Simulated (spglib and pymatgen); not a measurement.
## ErReB$_{4}$ in Pbam

```cif
data_B16Er4Re4
_chemical_formula_sum 'Er4 Re4 B16'
_space_group_name_H-M_alt 'Pbam'
_space_group_IT_number 55
_space_group_name_Hall '-P 2 2ab'
_cell_length_a 5.94744
_cell_length_b 11.50135
_cell_length_c 3.60534
_cell_angle_alpha 90.000
_cell_angle_beta 90.000
_cell_angle_gamma 90.000
loop_
_space_group_symop_operation_xyz
  'x, y, z'
  '-x, -y, -z'
  '-x, -y, z'
  'x, y, -z'
  'x+1/2, -y+1/2, -z'
  '-x+1/2, y+1/2, z'
  '-x+1/2, y+1/2, -z'
  'x+1/2, -y+1/2, z'
loop_
_atom_site_label
_atom_site_type_symbol
_atom_site_symmetry_multiplicity
_atom_site_Wyckoff_symbol
_atom_site_fract_x
_atom_site_fract_y
_atom_site_fract_z
_atom_site_occupancy
Er1 Er 4 h 0.37290 0.35013 0.50000 1
Re1 Re 4 h 0.36639 0.08775 0.50000 1
B1 B 4 g 0.02041 0.30704 0.00000 1
B2 B 4 g 0.11361 0.45218 0.00000 1
B3 B 4 g 0.13571 0.03102 0.00000 1
B4 B 4 g 0.21013 0.18475 0.00000 1
```

Question: Do the factor-group analysis of the Γ-point phonons.

Answer: Point group mmm, 24 atoms in the primitive cell, 72 modes. Γ = 12Ag + 12B1g + 6B2g + 6B3g + 6Au + 6B1u + 12B2u + 12B3u. Acoustic: B1u + B2u + B3u. IR active: 5B1u + 11B2u + 11B3u. Raman active: 12Ag + 12B1g + 6B2g + 6B3g. Silent: 6Au. (Labels as in phonopy's character tables, standard setting.)

Question: State what symmetry allows for the dielectric, piezoelectric and elastic tensors.

Answer: Point group: mmm
Centre of inversion: yes
Chiral (Sohncke) group: no
Spontaneous polarisation: forbidden
Dielectric tensor: 3 independent; non-zero ε11, ε22, ε33
Piezoelectric tensor: all zero
Elastic tensor: 9 independent; non-zero C11, C12, C13, C22, C23, C33, C44, C55, C66

(Cartesian frame: a along x, b in the xy plane; Voigt indices.)

The structure is the DFT-relaxed one (GGA, GGA+U or r2SCAN) of Materials Project entry mp-1190444. Worked out with spglib and pymatgen to 0.01 Å.
